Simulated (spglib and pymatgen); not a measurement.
**Ti₄C₃N in R-3m**

Space group R-3m, hexagonal axes (No. 166); a = 3.047 Å, b = 3.047 Å, c = 29.855 Å, α = 90.00°, β = 90.00°, γ = 120.00°

```
atom  site  symmetry       x       y       z
----  ----  --------  ------  ------  ------
Ti      6c        3m  0.0000  0.0000  0.1254
Ti      6c        3m  0.0000  0.0000  0.3759
C       6c        3m  0.0000  0.0000  0.2512
C       3b       -3m  0.0000  0.0000  0.5000
N       3a       -3m  0.0000  0.0000  0.0000
```

The cell is strained by -2 % along [010]; perpendicular directions and fractional coordinates are kept.

Problem. Give the symmetry of the changed crystal and its independent sites.

Solution. Monoclinic, point group 2/m (order 4, from 12), Pearson symbol mS16. Geometry alone; nothing is said of energy. Sites in one of the equivalent settings:

Space group C2/m (No. 12); a = 5.2773 Å, b = 2.9859 Å, c = 10.1061 Å, α = γ = 90.00°, β = 100.02°

```json
[
 {"atom": "Ti", "site": "4i", "symmetry": "m", "x": "0.1254", "y": "0.0000", "z": "0.3762"},
 {"atom": "Ti", "site": "4i", "symmetry": "m", "x": "0.3759", "y": "0.0000", "z": "0.1277"},
 {"atom": "C", "site": "4i", "symmetry": "m", "x": "0.2488", "y": "0.5000", "z": "0.2463"},
 {"atom": "C", "site": "2d", "symmetry": "2/m", "x": "0.0000", "y": "0.5000", "z": "0.5000"},
 {"atom": "N", "site": "2a", "symmetry": "2/m", "x": "0.0000", "y": "0.0000", "z": "0.0000"}
]
```

The structure is the DFT-relaxed one (GGA, GGA+U or r2SCAN) of Materials Project entry mp-1217103. Worked out with spglib and pymatgen to 0.01 Å.
